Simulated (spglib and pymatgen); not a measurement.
BaEr$_{2}$CoO$_{5}$ in Pnma

Space group Pnma (No. 62); a = 12.2891 Å, b = 5.7219 Å, c = 7.0801 Å, α = 90.00°, β = 90.00°, γ = 90.00°

| atom | site | symmetry | x | y | z |
|---|---|---|---|---|---|
| Ba | 4c | .m. | 0.1006 | 0.7500 | 0.0791 |
| Er | 4c | .m. | 0.0744 | 0.2500 | 0.4015 |
| Er | 4c | .m. | 0.2915 | 0.2500 | 0.1196 |
| Co | 4c | .m. | 0.1522 | 0.2500 | 0.8079 |
| O | 4c | .m. | 0.1026 | 0.2500 | 0.0781 |
| O | 8d | 1 | 0.2250 | 0.5002 | 0.3619 |
| O | 8d | 1 | 0.0659 | 0.0026 | 0.6647 |

**Question.** Expand the sites to the full conventional cell.

**Answer.** 36 atoms, in fractional coordinates:

```
atom       x       y       z
----  ------  ------  ------
Ba    0.1006  0.7500  0.0791
Ba    0.3994  0.2500  0.5791
Ba    0.6006  0.7500  0.4209
Ba    0.8994  0.2500  0.9209
Er    0.0744  0.2500  0.4015
Er    0.4256  0.7500  0.9015
Er    0.5744  0.2500  0.0985
Er    0.9256  0.7500  0.5985
Er    0.2085  0.7500  0.6196
Er    0.2915  0.2500  0.1196
Er    0.7085  0.7500  0.8804
Er    0.7915  0.2500  0.3804
Co    0.1522  0.2500  0.8079
Co    0.3478  0.7500  0.3079
Co    0.6522  0.2500  0.6921
Co    0.8478  0.7500  0.1921
O     0.1026  0.2500  0.0781
O     0.3974  0.7500  0.5781
O     0.6026  0.2500  0.4219
O     0.8974  0.7500  0.9219
O     0.2250  0.5002  0.3619
O     0.2250  0.9998  0.3619
O     0.2750  0.0002  0.8619
O     0.2750  0.4998  0.8619
O     0.7250  0.5002  0.1381
O     0.7250  0.9998  0.1381
O     0.7750  0.0002  0.6381
O     0.7750  0.4998  0.6381
O     0.0659  0.0026  0.6647
O     0.0659  0.4974  0.6647
O     0.4341  0.5026  0.1647
O     0.4341  0.9974  0.1647
O     0.5659  0.0026  0.8353
O     0.5659  0.4974  0.8353
O     0.9341  0.5026  0.3353
O     0.9341  0.9974  0.3353
```

Structure: Materials Project mp-21317, relaxed with DFT. By spglib and pymatgen, symprec 0.01 Å.
